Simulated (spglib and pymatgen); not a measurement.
ScFe2 in P6₃/mmc

```cif
data_Fe16Sc8
_chemical_formula_sum 'Sc8 Fe16'
_space_group_name_H-M_alt 'P63/mmc'
_space_group_IT_number 194
_space_group_name_Hall '-P 6c 2c'
_cell_length_a 4.93712
_cell_length_b 4.93712
_cell_length_c 16.08848
_cell_angle_alpha 90.000
_cell_angle_beta 90.000
_cell_angle_gamma 120.000
loop_
_atom_site_label
_atom_site_type_symbol
_atom_site_symmetry_multiplicity
_atom_site_Wyckoff_symbol
_atom_site_fract_x
_atom_site_fract_y
_atom_site_fract_z
_atom_site_occupancy
Sc1 Sc 4 e 0.00000 0.00000 0.09345 1
Sc2 Sc 4 f 0.66667 0.33333 0.15637 1
Fe1 Fe 4 f 0.33333 0.66667 0.12466 1
Fe2 Fe 6 g 0.50000 0.50000 0.50000 1
Fe3 Fe 6 h 0.16566 0.33132 0.25000 1
```

Problem. Describe the stacking of atomic layers parallel to (100) and the surface mesh of an ideal cut.

Solution. Surface mesh 4.937 Å × 16.088 Å, angle 90.0°, area 79.43 Å². The stacking repeats (up to a lateral shift) every 4.276 Å. Layers (atoms within 0.1 Å grouped), per mesh:

```tsv
layer	height (Å)	atoms	gap to next (Å)
1	0.00	Fe3 Sc2	0.72
2	0.72	Fe2	0.71
3	1.43	Sc4 Fe2	0.71
4	2.13	Fe2	0.72
5	2.85	Fe3 Sc2	0.71
6	3.56	Fe4	0.71
```

The structure is the DFT-relaxed one (GGA, GGA+U or r2SCAN) of Materials Project entry mp-1190697. (spglib and pymatgen; tolerance 0.01 Å.)
